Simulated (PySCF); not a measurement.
Gas-phase reaction: B2H6 + BCl3 ⇌ 3 BCl + 6 H

Computed with PySCF and rigid-rotor harmonic-oscillator thermochemistry at 1 bar. † marks an energy on the PBE0/def2-TZVP geometry and frequencies; other levels use their own. MP2 and CCSD(T) freeze the core. 6-31G* has spherical d functions here. Open shells (unrestricted): H (multiplicity 2); the rest are closed-shell singlets. B3LYP is the form with VWN-RPA correlation. MP2 isn't extrapolated to the basis-set limit; its ΔH°(298 K) is 2147.8 kJ in def2-SVP and 2197.8 kJ in def2-TZVPP. CCSD(T) isn't extrapolated to the basis-set limit; its ΔH°(298 K) is 2124.0 kJ in def2-SVP and 2176.8 kJ in def2-TZVPP. The harmonic model lacks anharmonicity and excited electronic states, which grow with temperature; levels with a mode under 35 cm⁻¹ are left out.

```tsv
level	ΔE electronic, kJ	ΔH°(298 K), kJ	ΔS°(298 K), J/K	ΔG°(1800 K), kJ
B3LYP/def2-TZVP†	2365	2233	806	683
BLYP/def2-TZVP†	2304	2172	806	622
CCSD(T)/def2-TZVPP†	2309	2177	806	627
HF/6-31G*	1980	1837	810	270
M06-2X/def2-TZVP†	2364	2231	806	682
MP2/def2-TZVPP†	2330	2198	806	648
PBE/def2-SVP	2363	2237	803	698
PBE0/def2-SVP†	2395	2263	806	713
```
ΔH° is lowest at HF/6-31G* and highest at PBE0/def2-SVP†. No reference value is set beside these.
